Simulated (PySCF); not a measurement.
Gas-phase reaction: 2 AlH3 + N2 + 6 H = 2 AlH3.NH3

Method: PySCF energies plus ideal-gas RRHO corrections (1 bar). † marks an energy on the PBE0/def2-TZVP geometry and frequencies; other levels use their own. CCSD(T) freezes the core. 6-31G* has spherical d functions here. Open shells (unrestricted): H (multiplicity 2); the rest are closed-shell singlets. B3LYP is the form with VWN-RPA correlation. Adducts (AlH3.NH3) have no counterpoise correction, and HF, PBE, BLYP, B3LYP and PBE0 lack dispersion. AlH3, AlH3.NH3: computed as isolated molecules; such fragments, hydroxides, amides, oligomers or adducts are transient or little studied in the gas. CCSD(T) isn't extrapolated to the basis-set limit; its ΔH°(298 K) is -1540.0 kJ in def2-SVP and -1604.1 kJ in def2-TZVPP. The harmonic model lacks anharmonicity and excited electronic states, which grow with temperature; levels with a mode under 35 cm⁻¹ are left out.

```tsv
level	ΔE electronic, kJ	ΔH°(298 K), kJ	ΔS°(298 K), J/K	ΔG°(1600 K), kJ
B3LYP/def2-TZVP†	-1767	-1605	-755	-329
CCSD(T)/def2-SVP†	-1702	-1540	-755	-264
HF/6-31G*	-1389	-1215	-755	68
HF/def2-TZVP†	-1403	-1242	-755	35
PBE/def2-SVP	-1746	-1591	-754	-318
PBE0/def2-QZVP†	-1775	-1614	-755	-338
PBE0/def2-SVP†	-1778	-1616	-755	-340
LDA/def2-TZVP†	-1989	-1828	-755	-551
ωB97M-V/def2-TZVP†	-1779	-1618	-755	-341
```
ΔH° is lowest at LDA/def2-TZVP† and highest at HF/6-31G*. No reference value is set beside these.
